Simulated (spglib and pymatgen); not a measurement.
```cif
data_As16Li28V4
_chemical_formula_sum 'Li28 V4 As16'
_space_group_name_H-M_alt 'C2/c'
_space_group_IT_number 15
_space_group_name_Hall '-C 2yc'
_cell_length_a 13.27897
_cell_length_b 6.02622
_cell_length_c 11.92501
_cell_angle_alpha 90.000
_cell_angle_beta 116.656
_cell_angle_gamma 90.000
loop_
_space_group_symop_operation_xyz
  'x, y, z'
  '-x, -y, -z'
  '-x, y, -z+1/2'
  'x, -y, z+1/2'
  'x+1/2, y+1/2, z'
  '-x+1/2, -y+1/2, -z'
  '-x+1/2, y+1/2, -z+1/2'
  'x+1/2, -y+1/2, z+1/2'
loop_
_atom_site_label
_atom_site_type_symbol
_atom_site_symmetry_multiplicity
_atom_site_Wyckoff_symbol
_atom_site_fract_x
_atom_site_fract_y
_atom_site_fract_z
_atom_site_occupancy
Li1 Li 8 f 0.24986 0.27366 0.12451 1
Li2 Li 4 e 0.00000 0.23878 0.75000 1
Li3 Li 8 f 0.25980 0.27138 0.37891 1
Li4 Li 8 f 0.00061 0.24994 0.50744 1
V1 V 4 e 0.00000 0.26130 0.25000 1
As1 As 8 f 0.38341 0.01649 0.57681 1
As2 As 8 f 0.11722 0.03869 0.19405 1
```

Question: How many optical modes are there at Γ, of which symmetry, and which show in IR and Raman spectra?

Answer: Point group 2/m, 24 atoms in the primitive cell, 72 modes. Γ = 17Ag + 19Bg + 17Au + 19Bu. Acoustic: Au + 2Bu. IR active: 16Au + 17Bu. Raman active: 17Ag + 19Bg. Silent: none. (Labels as in phonopy's character tables, standard setting.)

The structure is the DFT-relaxed one (GGA, GGA+U or r2SCAN) of Materials Project entry mp-673833. By spglib and pymatgen, symprec 0.01 Å.
